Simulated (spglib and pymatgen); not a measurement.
Simulated powder pattern, Cu Kα1, λ = 1.54056 Å (kinematic, ideal powder, no thermal factors, no anomalous dispersion; the 14 strongest lines at most, above 1 %, up to 2θ = 90°):

```tsv
2θ (°)	I/Imax (%)
28.08	12
29.33	11
32.12	63
32.82	100
40.13	69
44.38	24
47.21	24
52.31	31
58.06	22
59.65	13
63.65	19
68.32	23
84.58	13
88.03	8.9
```

Problem. Pick the candidate that matches the pattern.
A) LaSn2Rh, Cmcm (No. 63), a = 4.5481 Å, b = 18.7578 Å, c = 4.6099 Å, α = β = γ = 90.00°
B) LaSn2Pd, Cmcm (No. 63), a = 4.5569 Å, b = 19.2588 Å, c = 4.6326 Å, α = β = γ = 90.00°
C) Sr(CuSn)2, C2/m (No. 12), a = 11.3039 Å, b = 4.3119 Å, c = 4.8225 Å, α = γ = 90.00°, β = 108.11°
D) La(CuSn)2, P4/nmm, origin choice 1 (No. 129), a = b = 4.4900 Å, c = 10.6453 Å, α = β = γ = 90.00°

Solution. D, La(CuSn)2, P4/nmm, origin choice 1 (No. 129), a = b = 4.4900 Å, c = 10.6453 Å, α = β = γ = 90.00°

Other candidates: LaSn2Pd, DFT-relaxed, Materials Project mp-978016; Sr(CuSn)2, DFT-relaxed, Materials Project mp-1068891; LaSn2Rh, DFT-relaxed, Materials Project mp-1086668.

The structure is the DFT-relaxed one (GGA, GGA+U or r2SCAN) of Materials Project entry mp-636264. (spglib and pymatgen; tolerance 0.01 Å.)
